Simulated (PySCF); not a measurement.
Gas-phase reaction: GeH₂ + 4 O ⇌ GeO₂ + H₂O₂

Computed with PySCF (xtb for GFN2) and rigid-rotor harmonic-oscillator thermochemistry at 1 bar. S°(298 K) at PBE0/def2-TZVP differs from the NASA 1993 table for H₂O₂ (-8 J/mol/K); whether the harmonic model or the table's entry is off was not settled. † marks an energy on the PBE0/def2-TZVP geometry and frequencies; other levels use their own. MP2 freezes the core. 6-31G* has spherical d functions here. Open shells (unrestricted): O (multiplicity 3, electronic degeneracy 9); the rest are closed-shell singlets. GFN2 has no spin-polarisation term. Spin-orbit splitting is ignored; it lowers the true energy and changes the entropy of O. B3LYP is the form with VWN-RPA correlation. Ge: all electrons, no relativistic terms. No R ln 2 is added for the mirror-image form of H₂O₂. GeH₂, GeO₂: computed as isolated molecules; such fragments, hydroxides, amides, oligomers or adducts are transient or little studied in the gas. MP2 isn't extrapolated to the basis-set limit; its ΔH°(298 K) is -1410.6 kJ in def2-SVP and -1564.0 kJ in def2-TZVPP. The harmonic model lacks anharmonicity and excited electronic states, which grow with temperature; levels with a mode under 35 cm⁻¹ are left out. Internal rotation in H₂O₂ is treated as a harmonic vibration of one conformer, which makes the entropy rough. Warning, point group unlike the PBE0 one: H₂O₂ (GFN2-xTB).

| level | ΔE electronic, kJ | ΔH°(298 K), kJ | ΔS°(298 K), J/K | ΔG°(800 K), kJ |
|---|---|---|---|---|
| B3LYP/6-31G* | -1381 | -1339 | -393 | -1018 |
| GFN2-xTB | -2951 | -2908 | -390 | -2590 |
| HF/6-31G* | -407 | -358 | -397 | -33 |
| M06-2X/def2-TZVP† | -1483 | -1439 | -396 | -1115 |
| MP2/def2-SVP† | -1455 | -1411 | -396 | -1087 |
| MP2/def2-TZVPP† | -1608 | -1564 | -396 | -1241 |
| PBE0/def2-SVP† | -1421 | -1376 | -396 | -1053 |
| LDA/def2-TZVP† | -1991 | -1947 | -396 | -1623 |
ΔH° is lowest at GFN2-xTB and highest at HF/6-31G*. No reference value is set beside these.
